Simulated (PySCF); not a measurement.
Input file for PySCF: R-BP86/6-31G* on C5H12 (SMILES CCC(C)C), a point of a torsion scan.

```python
from pyscf import gto, scf, dft, mp
from pyscf.data.elements import chemcore

mol = gto.M(
    atom='''
    C     1.63473919    0.83914236    0.06520870
    C     0.73163243    0.21937269    1.12654681
    C    -0.59000572   -0.39822804    0.61417923
    C    -0.57788706   -0.73835079   -0.87484330
    C    -1.75502177    0.55539279    0.89040730
    H     2.51157726    1.27069558    0.54420011
    H     1.97294872    0.09603483   -0.65055679
    H     1.12189866    1.63376966   -0.47207834
    H     0.49653093    0.97723750    1.87555274
    H     1.30884618   -0.55983058    1.63214645
    H    -0.77285759   -1.32207384    1.17300576
    H    -0.47453577    0.15791791   -1.47935887
    H    -1.51346305   -1.22403877   -1.14574060
    H     0.23478057   -1.42021392   -1.11487636
    H    -1.59591229    1.50288471    0.37961572
    H    -1.85138891    0.75057905    1.95639278
    H    -2.69187025    0.12980014    0.53671506
    ''',
    basis='6-31g*',
    cart=True,
    charge=0, spin=0, verbose=3, max_memory=1800)
mf = dft.RKS(mol, xc='b88,p86')
mf.conv_tol = 1e-8
mf.max_cycle = 100
mf.kernel()
if not mf.converged:
    mf = mf.newton().run(mf.mo_coeff, mf.mo_occ)
```

Output:

```
converged SCF energy = -197.742492070758
```

The calculation finished and met its thresholds.

Cost: about 8 core-seconds (a rough figure).
